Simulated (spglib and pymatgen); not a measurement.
```cif
data_Ga4Pd8Sm4
_chemical_formula_sum 'Sm4 Ga4 Pd8'
_space_group_name_H-M_alt 'Pnma'
_space_group_IT_number 62
_space_group_name_Hall '-P 2ac 2n'
_cell_length_a 7.50075
_cell_length_b 7.07363
_cell_length_c 5.66441
_cell_angle_alpha 90.000
_cell_angle_beta 90.000
_cell_angle_gamma 90.000
loop_
_space_group_symop_operation_xyz
  'x, y, z'
  '-x, -y, -z'
  '-x+1/2, -y, z+1/2'
  'x+1/2, y, -z+1/2'
  'x+1/2, -y+1/2, -z+1/2'
  '-x+1/2, y+1/2, z+1/2'
  '-x, y+1/2, -z'
  'x, -y+1/2, z'
loop_
_atom_site_label
_atom_site_type_symbol
_atom_site_symmetry_multiplicity
_atom_site_Wyckoff_symbol
_atom_site_fract_x
_atom_site_fract_y
_atom_site_fract_z
_atom_site_occupancy
Sm1 Sm 4 c 0.03316 0.25000 0.64785 1
Ga1 Ga 4 c 0.38155 0.25000 0.35065 1
Pd1 Pd 8 d 0.17902 0.05223 0.08814 1
```

**Question.** Which lines does a powder of this crystal give with Ag Kα radiation (λ = 0.560885 Å)?

**Answer.** Simulated powder pattern, Ag Kα, λ = 0.560885 Å (kinematic, ideal powder, no thermal factors, no anomalous dispersion; the 30 strongest lines at most, above 1 %, up to 2θ = 30°):

```tsv
2θ (°)	d (Å)	I/Imax (%)	hkl
11.25	2.860	49	(211)
11.56	2.785	40	(121)
12.15	2.650	32	(102)
12.51	2.573	73	(220)
12.98	2.481	100	(112)
13.75	2.343	57	(221)
14.09	2.287	66	(301)
14.26	2.260	8.4	(202)
14.58	2.211	15	(022)
14.81	2.177	33	(031)+(311)
15.20	2.121	34	(122)
15.42	2.091	46	(131)
16.15	1.996	14	(230)
18.13	1.780	18	(401)
18.25	1.768	16	(040)
18.32	1.761	12	(132)
18.70	1.726	17	(411)
21.23	1.522	16	(223)
21.94	1.474	19	(033)+(313)
22.04	1.467	42	(332)+(430)
22.77	1.421	9.5	(431)+(511)
22.84	1.416	10	(004)
23.13	1.399	8.5	(341)
24.13	1.342	13	(521)
24.34	1.331	11	(403)
25.13	1.289	9.6	(251)
25.97	1.248	21	(152)
26.11	1.241	18	(522)
26.13	1.241	9.4	(224)
29.99	1.084	8.8	(253)+(631)
```

Structure: Materials Project mp-1105746, relaxed with DFT. By spglib and pymatgen, symprec 0.01 Å.
